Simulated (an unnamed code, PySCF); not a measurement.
Caution: the highest occupied level lies above zero, so the state may not be bound. This singlet lies 1.08 eV below the relaxed triplet at the level composite: frozen-core CCSD(T) with HF/aug-cc-pVQZ and the correlation energy extrapolated as X^-3 from aug-cc-pVTZ and aug-cc-pVQZ, plus CCSDT(Q) minus CCSD(T) in aug-cc-pVDZ // PBE0-D3(BJ)/def2-TZVPD (unnamed code).

```xyz
3

F      1.3223    -0.3098     0.0000
Al    -0.0448     0.7549     0.0000
H     -1.2775    -0.4451     0.0000
```

Charge -1, multiplicity 1.

Q: Give the Mulliken and meta-Löwdin atomic charges from PBE0-D3(BJ)/def2-TZVPD (PySCF).

A: 
```
atom  Mulliken (e)  meta-Löwdin (e)
----  ------------  ---------------
F1           -0.44            -0.63
Al2          -0.40            -0.12
H3           -0.16            -0.25
```
